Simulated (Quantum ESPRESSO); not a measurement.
**Convergence study of the SCF threshold for ZnO (P3m1, 4 atoms in the cell)**

```xyz
4
Lattice="3.2597 0.0000 0.0000 -1.6299 2.8230 0.0000 0.0000 0.0000 5.2256" Properties=species:S:1:pos:R:3 pbc="T T T"
Zn     1.6299     0.9410     2.6628
Zn     0.0000     1.8820     0.0000
O      1.6299     0.9410     4.6090
O      0.0000     1.8820     1.9962
```

Computed with PBE, PSlibrary PAW (PBE) pseudopotentials (plane waves; Quantum ESPRESSO).

Base settings: ecutwfc = 55 Ry; ecutrho = 330 Ry; occupations = smearing; smearing = fermi-dirac; degauss = 0.00147 Ry; potentials = {Zn: Zn.pbe-dn-kjpaw_psl.1.0.0.UPF, O: O.pbe-n-kjpaw_psl.0.1.UPF}; K_POINTS = automatic 4 4 2 0 0 0; conv_thr = 1e-10 Ry.

The mesh stays at the base's, so the ladder's end is converged at best in this setting alone.

Only quantities that move along the ladder and can be compared are tabulated; the gap is left out on so coarse a mesh.

The count of work is k-points × plane waves × bands × iterations; it is no time. 

The starting cell has typed, rounded lattice constants, without a prior relaxation at this level. Its lattice was rescaled by up to half a per cent. One atom was moved a little off its site on purpose.

| conv_thr | free energy less the last step's (meV/atom) | largest difference of a force vector from the last step's (eV/Å) | count of work / last |
|---|---|---|---|
| 0.0073 Ry | 4.21 | 0.452 | 0.27 |
| 0.00073 Ry | 0.28 | 0.053 | 0.40 |
| 7.3e-05 Ry | 0.02 | 0.013 | 0.47 |
| 7.3e-06 Ry | 0.02 | 0.013 | 0.47 |
| 7.3e-07 Ry | 0.00 | 0.001 | 0.67 |
| 7.3e-08 Ry | 0.00 | 0.001 | 0.67 |
| 7.3e-09 Ry | 0.00 | 0.001 | 0.67 |
| 7.3e-10 Ry | 0.00 | 0.000 | 0.80 |
| 1e-10 Ry | 0.00 | 0.000 | 0.87 |
| 7.3e-12 Ry | 0.00 | 0.000 | 0.93 |
| 7.3e-14 Ry | 0.00 | 0.000 | 1.0 |

Coarsest conv_thr that holds the forces within 0.02 eV/Å of the last step, with all finer ones: 7.3e-05 Ry; the step before is off by 0.053 eV/Å.

Coarsest conv_thr that holds the free energy within 1 meV/atom of the last step, with all finer ones: 0.00073 Ry, at 0.40 of the last step's count of work; the step before is off by 4.2 meV/atom.
